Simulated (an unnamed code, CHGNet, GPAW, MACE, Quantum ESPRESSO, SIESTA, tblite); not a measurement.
**Quantum ESPRESSO on RbB5H5 (P2_1/c) (88 atoms): settings compared**

How far do other settings of Quantum ESPRESSO move the forces in RbB5H5 (P2_1/c) (88 atoms)? One run of the same program serves as the yardstick.

Main program and level: Quantum ESPRESSO 7.5; the method is named at each step.

## Step 1: The starting structure

The cell holds 88 atoms: 8 Rb, 40 B and 40 H. Cell: a = 7.042 Å, b = 11.369 Å, c = 14.504 Å, α = 90.0°, β = 114.8°, γ = 90.0°. It derives from RbB5H5 (P2_1/c), repeated 1×1×1. RbB5H5, space group P2_1/c, structure from the Crystallography Open Database, 1 x 1 x 1 conventional cells; every coordinate displaced by a Gaussian of 0.02 Å; bonds to H set to neutron lengths (C-H 1.089, N-H 1.015, O-H 0.983, B-H 1.19 Å) where the listed ones are shorter. Then every atom was moved at random, 0.03 Å r.m.s. a Cartesian component (hydrogen 0.6 of that).

The yardstick, on the same geometry:

* method: Kohn-Sham DFT, PBE, SSSP efficiency 1.3.0 pseudopotentials, plane waves (Quantum ESPRESSO 7.5); sssp-pbe-1.3.0-efficiency, cutoffs 45/360 Ry, Γ point
* r.m.s. force component: 2.032 eV/Å
* longest force: 13.59 eV/Å
* pressure: 2.092 GPa
* gap (highest filled to lowest empty level): 3.181 eV
* time: 2.6 min on 2 MPI ranks of Arm Neoverse N1, shared host
* CPU time: 5.2 min

## Step 2: PBE, gbrv-1.5, 40/200 Ry

Method: Kohn-Sham DFT, PBE, GBRV 1.5 ultrasoft pseudopotentials, plane waves.

Contents of pw.in:

```
&control
  calculation = 'scf'
  pseudo_dir = './pseudo'
  outdir = './tmp'
  disk_io = 'none'
  tprnfor = .true.
  tstress = .true.
/
&system
  ibrav = 0
  nat = 88
  ntyp = 3
  ecutwfc = 40
  ecutrho = 200
  nosym = .true.
  occupations = 'smearing'
  smearing = 'fd'
  degauss = 0.003675
/
&electrons
  conv_thr = 4.4e-07
  electron_maxstep = 100
  mixing_beta = 0.2
  mixing_mode = 'local-TF'
  diagonalization = 'david'
/
ATOMIC_SPECIES
Rb 85.468 Rb.upf
B 10.810 B.upf
H 1.008 H.upf
CELL_PARAMETERS angstrom
7.04230 0.00000 0.00000
0.00000 11.36880 0.00000
-6.08516 0.00000 13.16563
ATOMIC_POSITIONS crystal
Rb 0.10220 0.03457 0.32998
Rb 0.89833 0.53940 0.16875
Rb 0.89461 0.96985 0.66790
Rb 0.10908 0.46769 0.82858
Rb 0.32123 0.86186 0.05674
Rb 0.67651 0.36339 0.44172
Rb 0.67658 0.13894 0.94461
Rb 0.32387 0.63716 0.55617
B 0.34423 0.08325 0.61440
B 0.65887 0.58389 0.88652
B 0.66451 0.91953 0.39089
B 0.34349 0.42090 0.11179
B 0.52363 0.20789 0.71973
B 0.47345 0.70185 0.77941
B 0.47985 0.79274 0.27761
B 0.52708 0.29059 0.22594
B 0.25502 0.15576 0.68811
B 0.75730 0.65180 0.81909
B 0.75601 0.84196 0.31483
B 0.24403 0.34499 0.18734
B 0.36710 0.18692 0.51782
B 0.63325 0.68149 0.97925
B 0.62905 0.81320 0.48483
B 0.37335 0.31516 0.01770
B 0.49905 0.30711 0.61997
B 0.49548 0.80750 0.87977
B 0.50574 0.68496 0.38139
B 0.50071 0.19223 0.11787
B 0.11708 0.16660 0.52982
B 0.87172 0.67133 0.96746
B 0.87783 0.82945 0.46428
B 0.13195 0.32937 0.03594
B 0.59607 0.15990 0.63211
B 0.41651 0.65119 0.87443
B 0.40553 0.84320 0.37116
B 0.59466 0.34173 0.12802
B 0.38903 0.31808 0.68920
B 0.60650 0.81422 0.81011
B 0.61007 0.68001 0.31542
B 0.39513 0.18034 0.19234
B 0.05807 0.26825 0.60019
B 0.93599 0.76424 0.89852
B 0.92165 0.72921 0.39266
B 0.05735 0.22448 0.09559
B 0.21252 0.32394 0.53703
B 0.78131 0.82335 0.95664
B 0.78502 0.67035 0.46185
B 0.22196 0.18023 0.04015
H 0.62590 0.17935 0.80928
H 0.37678 0.67817 0.69026
H 0.37855 0.81948 0.18932
H 0.62880 0.32244 0.30854
H 0.98080 0.10903 0.46825
H 0.01447 0.61109 0.03257
H 0.01228 0.89199 0.52866
H 0.97581 0.38971 0.96739
[... 28 atom lines left out ...]
H 0.90450 0.31002 0.59296
H 0.09897 0.80911 0.90533
H 0.09635 0.68980 0.40621
H 0.90860 0.18658 0.09675
K_POINTS gamma
```

Started as:

```console
> OMP_NUM_THREADS=1 mpirun -np 2 pw.x -in pw.in > output.txt
```

Log:

```text
Program PWSCF
     gamma-point specific algorithms are used
     Parallelization info
     sticks:   dense  smooth     PW     G-vecs:    dense   smooth      PW
     Min        2267    1816    459               169825   121520   15207
     Max        2268    1819    462               169830   121523   15212
     Sum        4535    3635    921               339655   243043   30419
     bravais-lattice index     =            0
     lattice parameter (alat)  =      13.3080  a.u.
     unit-cell volume          =    7113.2389 (a.u.)^3
     number of atoms/cell      =           88
     number of atomic types    =            3
     number of electrons       =       232.00
     number of Kohn-Sham states=          139
     kinetic-energy cutoff     =      40.0000  Ry
     charge density cutoff     =     200.0000  Ry
     scf convergence threshold =      4.4E-07
     mixing beta               =       0.2000
     number of iterations used =            8  local-TF  mixing
     Exchange-correlation=  SLA  PW   PBX  PBC
                           (   1   4   3   4   0   0   0)
     crystal axes: (cart. coord. in units of alat)
               a(1) = (   1.000000   0.000000   0.000000 )
               a(2) = (   0.000000   1.614359   0.000000 )
               a(3) = (  -0.864087   0.000000   1.869507 )
     reciprocal axes: (cart. coord. in units 2 pi/alat)
               b(1) = (  1.000000 -0.000000  0.462200 )
               b(2) = (  0.000000  0.619441 -0.000000 )
               b(3) = (  0.000000  0.000000  0.534900 )
     PseudoPot. # 1 for Rb:
     Pseudo is Ultrasoft + core correction, Zval =  9.0
     PseudoPot. # 2 for B :
     Pseudo is Ultrasoft + core correction, Zval =  3.0
     PseudoPot. # 3 for H :
     Pseudo is Ultrasoft, Zval =  1.0
     atomic species   valence    mass     pseudopotential
     Rb                9.00    85.46800     Rb( 1.00)
     B                 3.00    10.81000     B ( 1.00)
     H                 1.00     1.00800     H ( 1.00)
     No symmetry found
   Cartesian axes
     number of k points=     1  Fermi-Dirac smearing, width (Ry)=  0.0037
                       cart. coord. in units 2pi/alat
        k(    1) = (   0.0000000   0.0000000   0.0000000), wk =   2.0000000
     Dense  grid:   169828 G-vectors     FFT dimensions: (  60, 100, 125)
     Smooth grid:   121522 G-vectors     FFT dimensions: (  54,  90, 120)
     Initial potential from superposition of free atoms
     starting charge     227.9443, renormalised to     232.0000
     negative rho (up, down):  5.829E-01 0.000E+00
     Starting wfcs are  280 randomized atomic wfcs
     Self-consistent Calculation
     iteration #  1     ecut=    40.00 Ry     beta= 0.20
     negative rho (up, down):  5.731E-01 0.000E+00
     total energy              =    -730.06150538 Ry
     estimated scf accuracy    <       7.16398381 Ry
     iteration #  2     ecut=    40.00 Ry     beta= 0.20
     negative rho (up, down):  5.076E-01 0.000E+00
     total energy              =    -727.10580827 Ry
     estimated scf accuracy    <       5.92265231 Ry
     iteration #  3     ecut=    40.00 Ry     beta= 0.20
     negative rho (up, down):  5.459E-01 0.000E+00
     total energy              =    -728.01824900 Ry
     estimated scf accuracy    <       0.67616631 Ry
     iteration #  4     ecut=    40.00 Ry     beta= 0.20
     negative rho (up, down):  5.898E-01 0.000E+00
     total energy              =    -727.68014099 Ry
     estimated scf accuracy    <       0.70444477 Ry
     iteration #  5     ecut=    40.00 Ry     beta= 0.20
     negative rho (up, down):  5.869E-01 0.000E+00
     total energy              =    -727.84042709 Ry
     estimated scf accuracy    <       0.04838410 Ry
     iteration #  6     ecut=    40.00 Ry     beta= 0.20
[...]
total energy              =    -727.83434970 Ry
     estimated scf accuracy    <       0.03595865 Ry
[...]
c_bands:  1 eigenvalues not converged
[...]
total energy              =    -727.83692451 Ry
[...]
iteration # 15     ecut=    40.00 Ry     beta= 0.20
[...]
total energy              =    -727.83692535 Ry
     estimated scf accuracy    <       0.00000146 Ry
     iteration # 16     ecut=    40.00 Ry     beta= 0.20
[...]
total energy              =    -727.83692476 Ry
     estimated scf accuracy    <       0.00000161 Ry
     iteration # 17     ecut=    40.00 Ry     beta= 0.20
     negative rho (up, down):  5.793E-01 0.000E+00
     End of self-consistent calculation
          k = 0.0000 0.0000 0.0000 ( 15210 PWs)   bands (ev):
   -24.2173 -24.1816 -24.1707 -24.1599 -23.9534 -23.9420 -23.8833 -23.8748
   -11.3272 -11.0825 -10.9397 -10.8796  -9.1066  -9.0708  -8.9949  -8.9761
    -8.6249  -8.5752  -8.5390  -8.5221  -8.4895  -8.4784  -8.4173  -8.4095
    -8.3644  -8.3488  -8.3111  -8.2938  -8.2839  -8.2545  -8.2335  -8.2233
    -8.2054  -8.1408  -8.1357  -8.0787  -7.4948  -7.3472  -7.3037  -7.2650
    -6.9141  -6.7361  -6.6303  -6.5962  -6.4423  -6.3631  -6.3199  -6.2612
[...]
1.9331   1.9371   2.0680   2.0966   5.2781   5.3752   5.4035   5.4505
     5.5309   5.5619   5.6473   5.7683   5.9990   6.2986   6.3317   6.5925
     7.0078   7.0366   7.0992   7.2654   7.3037   7.3290   7.3460   7.4197
     7.5429   7.5520   7.5997
     the Fermi energy is     3.9976 ev
!    total energy              =    -727.83692482 Ry
     estimated scf accuracy    <       0.00000032 Ry
     smearing contrib. (-TS)   =      -0.00000000 Ry
     internal energy E=F+TS    =    -727.83692482 Ry
     The total energy is F=E-TS. E is the sum of the following terms:
     one-electron contribution =    -302.44796328 Ry
     hartree contribution      =     224.49430276 Ry
     xc contribution           =    -252.90679250 Ry
     ewald contribution        =    -396.97647180 Ry
     convergence has been achieved in  17 iterations
     negative rho (up, down):  5.793E-01 0.000E+00
     Forces acting on atoms (cartesian axes, Ry/au):
     atom    1 type  1   force =    -0.02677813    0.06210414   -0.02685627
     atom    2 type  1   force =     0.02396407    0.05404527    0.02989338
     atom    3 type  1   force =     0.03988809   -0.08977675    0.02945656
     atom    4 type  1   force =    -0.04390884   -0.09448353   -0.03642235
     atom    5 type  1   force =     0.04174345    0.04720540   -0.06570550
     atom    6 type  1   force =    -0.04502875    0.04368749    0.06213551
[...]
atom   86 type  3   force =    -0.03727390   -0.03304854   -0.04392170
     atom   87 type  3   force =    -0.05083428    0.02851672   -0.05542479
     atom   88 type  3   force =    -0.02850865   -0.00430430    0.02973638
     Total force =     1.283349     Total SCF correction =     0.001065
     Computing stress (Cartesian axis) and pressure
     negative rho (up, down):  5.793E-01 0.000E+00
          total   stress  (Ry/bohr**3)                   (kbar)     P=       22.27
   0.00022920  -0.00002313  -0.00019437           33.72       -3.40      -28.59
  -0.00002313   0.00012395   0.00002082           -3.40       18.23        3.06
  -0.00019437   0.00002082   0.00010104          -28.59        3.06       14.86
     Message from routine punch:
     Nothing written, as per user request (disk_io='none')
```

Run time: 2.1 min. Hardware: 2 MPI ranks of Arm Neoverse N1, shared host; peak memory 0.85 GiB; 4.3 min of CPU time.

Banners, paths, timers and routine set-up lines are dropped from the logs unmarked, and long logs keep their key lines alone; longer cuts are marked.

Against the reference:

- r.m.s. force component: 2.031 eV/Å
- r.m.s. difference of force components: 20.76 meV/Å
- longest difference of force vectors: 62.13 meV/Å
- force difference over r.m.s. force: 1.022 %
- slope of forces against the reference's: 0.9996
- correlation of force components: 1
- gap (highest filled to lowest empty level): 3.182 eV
- gap difference: 0.0003 eV
- pressure: 2.227 GPa
- pressure difference: 0.1347 GPa

Length of the force difference by element (eV/Å):

```tsv
element	atoms	mean	most
B	40	0.033	0.050
H	40	0.038	0.062
Rb	8	0.021	0.027
```

Levels nearest the highest filled one (eV from it): -1.63, -1.57, -1.46, -1.37, -0.70, -0.60, -0.58, -0.37, -0.16, -0.16, -0.03, 0.00, 3.18, 3.28, 3.31, 3.35, 3.43, 3.47, 3.55, 3.67, 3.90, 4.20, 4.24, 4.50.

A closer look about B39, which bears the longest force: 9 atoms, nearest first, numbered in the order of the input, with positions taken from that point.

```tsv
atom	x	y	z	distance (Å)	Fx	Fy	Fz (eV/Å)
B39	0.00	0.00	0.00	0.00	12.33	-4.77	-3.08
H67	0.63	-0.88	-0.79	1.34	-1.54	1.17	1.19
B27	-1.14	0.06	0.87	1.43	-5.39	3.41	3.58
B15	-0.69	1.28	-0.50	1.54	-2.23	4.10	0.64
B47	0.34	-0.11	1.93	1.96	-0.16	3.71	-3.27
B43	1.72	0.56	1.02	2.08	-0.50	-1.49	-0.06
B19	1.03	1.84	-0.01	2.11	-0.15	-2.16	2.60
H75	-1.96	-0.75	0.78	2.23	-1.07	-0.81	0.03
H51	-0.86	1.59	-1.66	2.45	-0.82	-1.21	2.98
```

Forces lie 1.0 % from the reference's, at 0.83 times its CPU time.

## Step 3: PBE, sg15-1.2, 60/240 Ry

Method: Kohn-Sham DFT, PBE, SG15 1.2 norm-conserving pseudopotentials, plane waves.

The pseudopotential files are exchanged too: ./pseudo now holds the set sg15-pbe-1.2.

Changes to pw.in since step 2:

```diff
@@ -12,4 +12,4 @@
   ntyp = 3
-  ecutwfc = 40
-  ecutrho = 200
+  ecutwfc = 60
+  ecutrho = 240
   nosym = .true.
```

Log:

```text
[banner, memory and clock lines left out]
Program PWSCF
     gamma-point specific algorithms are used
     bravais-lattice index     =            0
     lattice parameter (alat)  =      13.3080  a.u.
     unit-cell volume          =    7113.2389 (a.u.)^3
     number of atoms/cell      =           88
     number of atomic types    =            3
     number of electrons       =       232.00
     number of Kohn-Sham states=          139
     kinetic-energy cutoff     =      60.0000  Ry
[... lines left out ...]
     scf convergence threshold =      4.4E-07
[... lines left out ...]
     number of k points=     1  Fermi-Dirac smearing, width (Ry)=  0.0037
[... lines left out ...]
     total energy              =    -667.45966858 Ry
[... lines left out ...]
     total energy              =    -664.33150318 Ry
[... lines left out ...]
     total energy              =    -665.22868498 Ry
[... lines left out ...]
     c_bands:  1 eigenvalues not converged
[... lines left out ...]
     total energy              =    -665.12135558 Ry
[... lines left out ...]
     total energy              =    -665.12135571 Ry
[... lines left out ...]
          k = 0.0000 0.0000 0.0000 ( 27930 PWs)   bands (ev):
   -24.2734 -24.2371 -24.2262 -24.2160 -24.0110 -23.9994 -23.9398 -23.9321
   -11.3694 -11.1253 -10.9816 -10.9242  -9.1653  -9.1289  -9.0541  -9.0352
    -8.6853  -8.6348  -8.5973  -8.5814  -8.5483  -8.5373  -8.4767  -8.4691
[...]
5.4815   5.5142   5.5980   5.7196   5.9487   6.2464   6.2796   6.5370
     6.9567   6.9884   7.0534   7.2203   7.2591   7.2824   7.2983   7.3726
     7.4962   7.5071   7.5544
     the Fermi energy is     3.9510 ev
!    total energy              =    -665.12135540 Ry
     estimated scf accuracy    <       0.00000043 Ry
     smearing contrib. (-TS)   =      -0.00000000 Ry
     internal energy E=F+TS    =    -665.12135540 Ry
     The total energy is F=E-TS. E is the sum of the following terms:
     one-electron contribution =    -321.80044203 Ry
     hartree contribution      =     229.72397479 Ry
     xc contribution           =    -176.06841660 Ry
     ewald contribution        =    -396.97647156 Ry
     convergence has been achieved in  19 iterations
     Forces acting on atoms (cartesian axes, Ry/au):
     atom    1 type  1   force =    -0.02698270    0.06267853   -0.02684218
     atom    2 type  1   force =     0.02412017    0.05449455    0.02996935
     atom    3 type  1   force =     0.04018773   -0.09051717    0.02950607
[...]
atom   87 type  3   force =    -0.05349707    0.02955396   -0.05632706
     atom   88 type  3   force =    -0.02362223   -0.00226802    0.03018288
     Total force =     1.268143     Total SCF correction =     0.001333
     Computing stress (Cartesian axis) and pressure
          total   stress  (Ry/bohr**3)                   (kbar)     P=       15.59
   0.00017469  -0.00002346  -0.00018703           25.70       -3.45      -27.51
  -0.00002346   0.00008159   0.00002069           -3.45       12.00        3.04
  -0.00018703   0.00002069   0.00006171          -27.51        3.04        9.08
     Message from routine punch:
     Nothing written, as per user request (disk_io='none')
```

It took 3.1 min on 2 MPI ranks; peak memory 0.91 GiB.

Numbers from this run, and their distance from the reference:

```
r.m.s. force component                           : 2.007 eV/Å
r.m.s. difference of force components            : 43.03 meV/Å
longest difference of force vectors              : 258.2 meV/Å
force difference over r.m.s. force               : 2.118 %
slope of forces against the reference's          : 0.9876
correlation of force components                  : 0.9999
gap (highest filled to lowest empty level) : 3.194 eV
gap difference                                   : 0.0129 eV
pressure                                         : 1.559 GPa
pressure difference                              : -0.533 GPa
```

This is a coarse setting, run to see what it loses.

Against the first run (1.0 %), the force difference from the reference is 2.1 %, at 1.5 times the CPU time.

## Step 4: All runs compared

Differences are against the plane-wave reference, forces as r.m.s. over components; share is that over the reference's r.m.s. force, slope the least-squares factor from reference forces to these. Total energies of different programs have different zeros and aren't compared.

```tsv
run	Δ force, r.m.s. (meV/Å)	share (%)	slope	Δ pressure (GPa)	Δ gap (eV)	cores	CPU time	memory (GiB)
reference	-	-	-	-	-	2	5.2 min	1.5
QE PBE, gbrv-1.5, 40/200 Ry	20.8	1.02	1.000	0.135	3.0e-4	2	4.3 min	0.85
QE PBE, sg15-1.2, 60/240 Ry (coarse)	43.0	2.12	0.988	-0.533	0.0129	2	6.2 min	0.91
```

Rows marked coarse were listed beforehand as settings not expected to be converged; some can still land near the reference.

CPU time is summed over cores on a shared host, where runs went side by side, so it is rough. Symmetry, cutoffs, thresholds, outputs and thread counts weren't matched or tuned between programs; memory under MPI is the largest rank's times the ranks.

## Step 5: Summary of results

```yaml
nearest_in_forces: QE PBE, gbrv-1.5, 40/200 Ry, 1.0 %
its_cpu_time: 4.3 min
```

**Reading.** PBE on plane waves or a grid with other potentials, cutoffs or grids, coarse settings apart, differs from the reference by 1.0 % (QE PBE, gbrv-1.5, 40/200 Ry) of the r.m.s. force; this holds the reference's own error, so differences of a few per cent don't tell which side is nearer the exact PBE result. Runs with settings chosen to be coarse differ by 2.1 % (QE PBE, sg15-1.2, 60/240 Ry), their programs' other errors included. None of the electronic-structure runs in the table takes under half the reference's CPU time of 5.2 min; they take 0.83 to 1.2 times as much. PBE gaps agree with the reference's 3.18 eV within 0.013 eV. These are spacings on the run's k-points, which needn't hold the band edges. The reference's pressure holds the uncorrected Pulay stress of its 45 Ry basis, so small pressure differences, and their order, may be the reference's own error. The published positions, changed by the recipe (random displacements or longer bonds to H), lie far from the minimum at this level of theory. The reference's pressure of 2.1 GPa belongs to a cell and atoms that aren't relaxed at this level. The electronic-structure runs sample only Γ, in a cell whose shortest periodic width is 6 Å.

[Also dropped from logs without a mark: logging warnings of Python, and SIESTA's first energy breakdown and zero terms.]

[Logs are printed without paths, hosts, clocks, repeated set-up lines and the standing remarks that a program may print on its own settings, such as how far it seeks lower states.]

[Hosts, paths, dates, database ids (printed as entryN), source tags and the programs' standing remarks are cut or masked in the printed files.]
